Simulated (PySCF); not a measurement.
Gas-phase reaction: 4 ICl + SiCl2 → SiI4 + 3 Cl2

Method: PySCF energies (xtb for GFN2) plus ideal-gas RRHO corrections (1 bar). † marks an energy on the PBE0/def2-TZVP geometry and frequencies; other levels use their own. MP2 and CCSD(T) freeze the core. All species are closed-shell singlets. B3LYP is the form with VWN-RPA correlation. I: scalar-relativistic def2 core potential, no spin-orbit coupling. MP2 isn't extrapolated to the basis-set limit. CCSD(T) isn't extrapolated to the basis-set limit.

```csv
level,"ΔH°(298 K), kJ"
B3LYP/def2-TZVP†,9
CCSD(T)/def2-SVP†,-37
GFN2-xTB,-47
HF/def2-TZVP†,…
M06-2X/def2-TZVP†,…
MP2/def2-TZVPP†,…
PBE0/def2-QZVP†,-44
LDA/def2-TZVP†,…
ωB97M-V/def2-TZVP†,-37
```

### Question
Some entries are withheld; supply them.

### Answer

- HF/def2-TZVP†, ΔH°(298 K), kJ: 6
- M06-2X/def2-TZVP†, ΔH°(298 K), kJ: -51
- MP2/def2-TZVPP†, ΔH°(298 K), kJ: -103
- LDA/def2-TZVP†, ΔH°(298 K), kJ: -86
